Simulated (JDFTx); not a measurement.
YHg2(0001) slab cut from bulk YHg2 (space group P6/mmm, indices of the conventional cell, lattice of the Materials Project entry mp-30725, not re-optimised): 7 atoms in 5 planes, a 1x1 cell of 20.64 Å² (|a| = 4.882, |b| = 4.882 Å), 7.0 Å between the outermost planes, Y outermost, slab composition Y3Hg4, cell height 23.0 Å, 6×6×1 k mesh, Fermi smearing 0.01 Ha, no spin polarisation. Whether this polymorph is the ambient one wasn't checked.

Computed with JDFTx (a modified build): PBE, GBRV ultrasoft potentials, plane waves to 20/100 Ha. Vacuum. The outer atoms relax from bulk positions, keeping the cell's symmetry; the lattice is not PBE's own optimum in this code, and that strain can shift the moves by a few hundredths of an ångström. Input:

```
lattice \
  9.2248681905 -4.6124340953 0.0000000000 \
  0.0000000000 7.9889702030 0.0000000000 \
  0.0000000000 0.0000000000 43.4637008664
coords-type Lattice
ion Hg 0.6666666670 0.3333333330 -0.0759110870 0
ion Hg 0.3333333330 0.6666666670 -0.0759110870 0
ion Hg 0.6666666670 0.3333333330 0.0759110870 0
ion Hg 0.3333333330 0.6666666670 0.0759110870 0
ion Y 0.0000000000 0.0000000000 -0.1518221740 1
ion Y 0.0000000000 0.0000000000 0.0000000000 0
ion Y 0.0000000000 0.0000000000 0.1518221740 1
ion-species pseudo/hg_pbe_v1.upf
ion-species pseudo/y_pbe_v1.4.upf
elec-cutoff 20 100
elec-ex-corr gga-PBE
coulomb-interaction Slab 001
coulomb-truncation-embed 0 0 0
kpoint-folding 6 6 1
elec-smearing Fermi 0.01
lcao-params 10
elec-n-bands 54
electronic-scf nIterations 100 energyDiffThreshold 1e-07
ionic-minimize nIterations 10 energyDiffThreshold 1e-5 knormThreshold 4e-4
dump-name vac.$VAR
dump End State Ecomponents EigStats BandEigs Forces ElecDensity IonicPositions Fillings Kpoints Dtot
```

### Question
How far do the free atoms of the upper face move along the normal, and how much energy is released?

### Answer
Y (atom 7) -0.24 Å (positive: outward). The free energy falls by 0.181 eV per cell, 70 mJ/m².
